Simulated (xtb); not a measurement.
C$_{4}$H$_{11}$O$_{2}$Si (SMILES [CH2][Si](C)(OC)OC), doublet, geometry from GFN2-xTB; GFN2-xTB run with xtb 6.7.1.

The xtb input:
```
$ xtb mol.xyz --gfn 2 --uhf 1 --opt --json

# file mol.xyz
18

C     -0.65835587    -0.73432198    -1.77604633
Si    -0.16692379    -0.30798811    -0.03364821
C     -0.07708505    -1.87512626     1.04903813
O      1.23954275     0.53166448    -0.00132016
C      2.49755544     0.13109367    -0.45336822
O     -1.25083646     0.61161405     0.74902571
C     -1.61521584     1.93310563     0.47321147
H     -1.68802669    -0.83536596    -2.07212133
H      0.04332067    -1.08794366    -2.51220971
H      0.26117984    -1.63086485     2.05094404
H      0.61669214    -2.59399222     0.62481155
H     -1.04380904    -2.35707328     1.13132761
H      2.79256428    -0.81936953    -0.00213440
H      3.21647159     0.90112387    -0.17005101
H      2.50245277     0.01830605    -1.54034487
H     -2.15567110     1.99188037    -0.47472399
H     -2.26404350     2.27469779     1.28072755
H     -0.73524029     2.57570009     0.41619484
```

Output, abridged:

```
   ID    Z sym.   atoms
    1    6 C      1, 3, 5, 7
    2   14 Si     2
    3    8 O      4, 6
    4    1 H      8-18

           -------------------------------------------------
          |                Calculation Setup                |
           -------------------------------------------------

           -------------------------------------------------
          |                 G F N 2 - x T B                 |
           -------------------------------------------------

          ...................................................
          :                      SETUP                      :
          :.................................................:
          :  # basis functions                  45          :
          :  # atomic orbitals                  44          :
          :  # shells                           26          :
          :  # electrons                        43          :
          :  max. iterations                   250          :
          :  Hamiltonian                  GFN2-xTB          :
          :  restarted?                      false          :
          :  GBSA solvation                  false          :
          :  PC potential                    false          :
          :  electronic temp.          300.0000000     K    :
          :  accuracy                    1.0000000          :
          :  -> integral cutoff          0.2500000E+02      :
          :  -> integral neglect         0.1000000E-07      :
          :  -> SCF convergence          0.1000000E-05 Eh   :
          :  -> wf. convergence          0.1000000E-03 e    :
          :  Broyden damping             0.4000000          :
          :  net charge                          0          :
          :  unpaired electrons                  1          :
          ...................................................

 iter      E             dE          RMSdq      gap      omega  full diag
   1    -24.1886734 -0.241887E+02  0.603E+00    6.58       0.0  T
   2    -24.2664740 -0.778007E-01  0.371E+00    5.83       1.0  T
   3    -24.2594213  0.705274E-02  0.145E+00    6.69       1.0  T
   4    -24.2692964 -0.987516E-02  0.888E-01    5.86       1.0  T
   5    -24.2747548 -0.545839E-02  0.445E-01    6.12       1.0  T
   6    -24.2750708 -0.315964E-03  0.173E-01    6.17       1.0  T
   7    -24.2751393 -0.685219E-04  0.573E-02    6.24       1.0  T
   8    -24.2751422 -0.285450E-05  0.284E-02    6.23       1.0  T
[...]
         :: total energy             -24.015841903689 Eh    ::
 * total energy  :   -24.0158419 Eh     change       -0.1071925E-09 Eh
   *** GEOMETRY OPTIMIZATION CONVERGED AFTER 1 ITERATIONS ***
         :: total energy             -24.015841903805 Eh    ::
[...]
largest (>0.10) Wiberg bond orders for each atom

 ---------------------------------------------------------------------------
     #   Z sym  total        # sym  WBO       # sym  WBO       # sym  WBO
 ---------------------------------------------------------------------------
     1   6 C    3.219 --     2 Si   1.051     9 H    0.989     8 H    0.988
     2  14 Si   4.135 --     6 O    1.113     4 O    1.111     1 C    1.051
                             3 C    0.835
     3   6 C    3.982 --    11 H    1.000    12 H    0.995    10 H    0.983
                             2 Si   0.835
     4   8 O    2.267 --     2 Si   1.111     5 C    1.001
     5   6 C    3.949 --     4 O    1.001    13 H    0.985    15 H    0.983
                            14 H    0.980
     6   8 O    2.262 --     2 Si   1.113     7 C    0.996
     7   6 C    3.947 --     6 O    0.996    18 H    0.986    16 H    0.984
                            17 H    0.981
     8   1 H    0.997 --     1 C    0.988
     9   1 H    0.998 --     1 C    0.989
    10   1 H    0.998 --     3 C    0.983
    11   1 H    1.000 --     3 C    1.000
    12   1 H    0.999 --     3 C    0.995
    13   1 H    0.999 --     5 C    0.985
    14   1 H    0.997 --     5 C    0.980
    15   1 H    0.999 --     5 C    0.983
    16   1 H    0.999 --     7 C    0.984
    17   1 H    0.997 --     7 C    0.981
    18   1 H    0.998 --     7 C    0.986
 ---------------------------------------------------------------------------

Topologies differ in total number of bonds
Writing topology from bond orders to xtbtopo.mol

molecular dipole:
                 x           y           z       tot (Debye)
 q only:        0.198       0.014      -0.477
   full:        0.335      -0.095      -0.504       1.557
molecular quadrupole (traceless):
                xx          xy          yy          xz          yz          zz
 q only:        2.150      -2.326       0.075      -0.274       0.693      -2.225
  q+dip:        1.101      -1.564      -1.038       0.845       1.169      -0.063
   full:        2.016      -2.877       0.235       0.083       0.573      -2.251

optimized geometry written to: xtbopt.xyz

           -------------------------------------------------
          | TOTAL ENERGY              -24.015841903805 Eh   |
          | GRADIENT NORM               0.000039541302 Eh/α |
          | HOMO-LUMO GAP               6.231091739662 eV   |
           -------------------------------------------------

normal termination of xtb
```
